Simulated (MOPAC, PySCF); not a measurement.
[Hf(OH)2(NH2)2], neutral singlet in the gas phase. 

Z-matrix (Å, degrees):
```
Hf
O 1 1.9518
H 2 0.9658 1 162.24
O 1 1.9578 2 114.84 3 8.91
H 4 0.9683 1 147.03 2 109.99
N 1 2.0555 2 113.18 3 -112.00
H 6 1.0272 1 125.42 2 133.75
H 6 1.0276 7 107.86 1 172.36
N 1 2.0573 2 106.19 3 131.63
H 9 1.0266 1 126.35 2 146.81
H 9 1.0275 10 107.91 1 177.89
```
Charge 0, multiplicity 1.

All levels are single points at this geometry (BP86-D3(BJ)/def2-SVP); Pople sets use spherical d functions. Orbital energies aren't observables, and empty levels follow the basis.

| level | HOMO (eV) | LUMO (eV) | gap (eV) | dipole (D) | vertical IE, Delta-SCF (eV) |
|---|---|---|---|---|---|
| B3LYP-D3(BJ)/def2-TZVP in PySCF | -6.41 | -0.26 | 6.16 | 0.59 | – |
| PBE-D3(BJ)/def2-TZVP in PySCF | -5.26 | -0.65 | 4.61 | 0.56 | – |
| TPSSh-D3(BJ)/def2-TZVP in PySCF | -5.87 | -0.16 | 5.71 | 0.60 | – |
| B3LYP/6-311+G** (LANL2DZ on Hf) in PySCF | -6.58 | -0.41 | 6.18 | 0.63 | – |
| B3LYP/6-31G* (LANL2DZ on Hf) in PySCF | -6.11 | 0.43 | 6.53 | 0.58 | 8.30 |
| B3LYP/LANL2DZ in PySCF | -6.21 | 0.37 | 6.58 | 0.72 | – |
| BP86/6-31G* (LANL2DZ on Hf) in PySCF | -5.05 | -0.26 | 4.79 | 0.56 | – |
| M06-2X/6-31G* (LANL2DZ on Hf) in PySCF | -7.80 | 0.82 | 8.62 | 0.60 | – |
| PBE/6-31G* (LANL2DZ on Hf) in PySCF | -4.95 | -0.16 | 4.79 | 0.56 | 7.95 |
| SVWN5/6-31G* (LANL2DZ on Hf) in PySCF | -5.08 | -0.32 | 4.77 | 0.57 | 8.14 |
| HF/6-31G* (LANL2DZ on Hf) in PySCF | -9.89 | 2.23 | 12.12 | 0.69 | – |
| PM6 in MOPAC | -8.89 | -1.28 | 7.62 | 1.98 | – |
| PM7 in MOPAC | -9.26 | 1.58 | 10.85 | 0.90 | – |
